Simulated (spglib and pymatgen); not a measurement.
## CeY(GaPd2)2: a form to analyse

Consider the following.

```
CeY(GaPd2)2
1.0
    7.13209     0.00000     0.00000
    0.00000     5.70079     0.00000
    0.00000     0.00000     7.45543
Ce Y Ga Pd
2 2 4 8
Cartesian
  3.56604   5.12615   3.47445
  3.56604   0.57464   7.20217
  0.00000   3.41455   3.97814
  0.00000   2.28624   0.25043
  3.56604   3.41443   0.86013
  3.56604   2.28636   4.58785
  0.00000   5.12467   6.57733
  0.00000   0.57612   2.84961
  4.97777   1.92305   2.37888
  2.15432   3.77774   6.10659
  2.15432   1.92305   2.37888
  4.97777   3.77774   6.10659
  1.41337   0.93527   5.08691
  5.71872   4.76552   1.35920
  5.71872   0.93527   5.08691
  1.41337   4.76552   1.35920
```

Problem. Reduce this cell to its standard setting and name the space group.

Solution. Orthorhombic, point group mm2, Pearson symbol oP16; the primitive cell holds 16 atoms. Sites, in one of the equivalent choices of origin:

Space group Pmc2₁ (No. 26); a = 7.132 Å, b = 5.701 Å, c = 7.455 Å, α = 90.00°, β = 90.00°, γ = 90.00°

```csv
atom,site,symmetry,x,y,z
Ce,2b,m..,0.5000,0.1008,0.9660
Y,2a,m..,0.0000,0.4010,0.0336
Ga,2b,m..,0.5000,0.5989,0.1154
Ga,2a,m..,0.0000,0.1011,0.3822
Pd,4c,1,0.3021,0.3373,0.3191
Pd,4c,1,0.1982,0.1641,0.6823
```

Structure: Materials Project mp-1226593, relaxed with DFT. By spglib and pymatgen, symprec 0.01 Å.
